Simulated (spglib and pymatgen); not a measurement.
A powder of Co22B6Sb is cubic.

Simulated powder pattern, Co Kα, λ = 1.79026 Å (kinematic, ideal powder, no thermal factors, no anomalous dispersion; the 18 strongest lines at most, above 1 %, up to 2θ = 90°):

```csv
2θ (°),I/Imax (%)
16.93,5.8
32.74,7.9
34.24,6.2
39.75,1.7
44.67,11
49.21,33
52.41,100
57.47,23
60.37,15
61.31,14
65.02,3.4
67.73,3.3
68.63,3.5
74.73,1.4
75.59,1.8
81.50,1.6
85.67,3.9
88.98,2.9
```

Q: What lattice and cell parameters give these lines?

A: With 1/d² = (h² + k² + l²)/a², the values of sin²θ stand in the ratios 3 : 11 : 12 : 16 : 20 : 24 : 27 : 32 : 35 : 36 : 40 : 43 : 44 : 51 : 52 : 59 : 64 : 68. Centring F, a = 10.533 Å, b = 10.533 Å, c = 10.533 Å, α = 90.00°, β = 90.00°, γ = 90.00°. Lines: 16.93° (111), 32.74° (311), 34.24° (222), 39.75° (400), 44.67° (420), 49.21° (422), 52.41° (333)+(511), 57.47° (440), 60.37° (531), 61.31° (600)+(442), 65.02° (620), 67.73° (533), 68.63° (622), 74.73° (711)+(551), 75.59° (640), 81.50° (731)+(553), 85.67° (800), 88.98° (644)+(820). The structure behind the pattern has space group Fm-3m (No. 225); the lines alone need not fix it.

The structure is the DFT-relaxed one (GGA, GGA+U or r2SCAN) of Materials Project entry mp-1194407. Analysis: spglib and pymatgen, 0.01 Å.
